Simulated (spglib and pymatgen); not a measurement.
Cs3PrCl6: a form to analyse

Space group C2/c (No. 15); a = 27.3369 Å, b = 8.3443 Å, c = 13.3186 Å, α = γ = 90.00°, β = 99.67°

| atom | site | symmetry | x | y | z |
|---|---|---|---|---|---|
| Cs | 8f | 1 | 0.4498 | 0.2503 | 0.0668 |
| Cs | 8f | 1 | 0.3460 | 0.1873 | 0.3551 |
| Cs | 8f | 1 | 0.1619 | 0.1871 | 0.2999 |
| Pr | 4e | 2 | 0.0000 | 0.2156 | 0.2500 |
| Pr | 4c | -1 | 0.2500 | 0.2500 | 0.0000 |
| Cl | 8f | 1 | 0.3286 | 0.0526 | 0.0810 |
| Cl | 8f | 1 | 0.0585 | 0.4431 | 0.1773 |
| Cl | 8f | 1 | 0.1758 | 0.0426 | 0.0334 |
| Cl | 8f | 1 | 0.0587 | 0.0317 | 0.6964 |
| Cl | 8f | 1 | 0.0586 | 0.2229 | 0.4383 |
| Cl | 8f | 1 | 0.2496 | 0.3915 | 0.1886 |

Q: With the formal charges Cs +1, Pr +3, Cl -1, give the electrostatic site potentials and the Ewald energy per formula unit.

A: Ewald energy -67.54 eV per Cs3PrCl6 (-6517 kJ/mol). Potentials: Cs (8f at 0.450, 0.250, 0.067) -7.41 V, Cs (8f at 0.346, 0.187, 0.355) -8.04 V, Cs (8f at 0.162, 0.187, 0.300) -7.32 V, Pr (4e) -20.81 V, Pr (4c) -20.75 V, Cl (8f at 0.329, 0.053, 0.081) 8.35 V, Cl (8f at 0.058, 0.443, 0.177) 8.32 V, Cl (8f at 0.176, 0.043, 0.033) 8.28 V, Cl (8f at 0.059, 0.032, 0.696) 8.24 V, Cl (8f at 0.059, 0.223, 0.438) 7.90 V, Cl (8f at 0.250, 0.391, 0.189) 8.89 V (zero of potential: the cell average). This is the point-charge term alone, without repulsion, polarisation or covalency.

Structure: Materials Project mp-1213891, relaxed with DFT. Worked out with spglib and pymatgen to 0.01 Å.
